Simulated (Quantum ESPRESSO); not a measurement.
Convergence test for a (001) slab of CaTa3 (cut from a parent of space group no. 139; 8 atoms in the cell)

```yaml
crystal:
  lattice:
    - [4.48332, 0.00000, 0.00000]
    - [0.00000, 4.48332, 0.00000]
    - [0.00000, 0.00000, 19.48970]
  atoms:
    - { symbol: Ca, position: [0.00000, 0.00000, 0.69215] }
    - { symbol: Ca, position: [0.50000, 0.50000, 0.43595] }
    - { symbol: Ta, position: [0.50000, 0.50000, 0.69215] }
    - { symbol: Ta, position: [0.00000, 0.50000, 0.30785] }
    - { symbol: Ta, position: [0.50000, 0.00000, 0.30785] }
    - { symbol: Ta, position: [0.00000, 0.00000, 0.43595] }
    - { symbol: Ta, position: [0.50000, 0.00000, 0.56405] }
    - { symbol: Ta, position: [0.00000, 0.50000, 0.56405] }
```

Method of the run: PBEsol, PseudoDojo standard norm-conserving (PBESOL) pseudopotentials (plane waves; Quantum ESPRESSO).

The starting cell was generated: these elements placed on a structure prototype, without a prior relaxation; it need not be a known phase or ordering of this composition. The slab is cut from that crystal, and its faces are unrelaxed. Spin polarisation is off. The two faces of this cut differ, and no dipole correction was used. In the base run, forces exceed 1 eV/Å.

Held fixed: ecutwfc = 70 Ry; occupations = smearing; smearing = fermi-dirac; degauss = 0.0036749 Ry; potentials = {Ca: Ca.upf, Ta: Ta.upf}; conv_thr = 1e-10 Ry; mixing_beta = 0.4.

ΔF is the free energy per atom less that of the last row (automatic 5 5 1 0 0 0).

The series runs over K_POINTS = automatic 1 1 1 0 0 0; automatic 2 2 1 0 0 0; automatic 3 3 1 0 0 0; automatic 4 4 1 0 0 0; automatic 5 5 1 0 0 0.

From which setting on does the largest force stay within 0.02 eV/Å of the last one?

From K_POINTS = automatic 4 4 1 0 0 0 on; the one before it is off by 0.061 eV/Å. Only the last setting checks this, so the series should go further.

From which setting on does the energy stay within 10 meV/atom of the last one?

From K_POINTS = automatic 3 3 1 0 0 0 on; the one before it is off by 130 meV/atom.

```csv
K_POINTS,ΔF (meV/atom),largest force (eV/Å),k-points,plane waves,rough core time (s)
automatic 1 1 1 0 0 0,-1528.9,4.864,1,26147,200
automatic 2 2 1 0 0 0,132.1,4.604,3,26158,600
automatic 3 3 1 0 0 0,-6.3,4.434,3,26156,400
automatic 4 4 1 0 0 0,2.0,4.360,6,26158,700
automatic 5 5 1 0 0 0,0.00,4.373,6,26154,1000
```
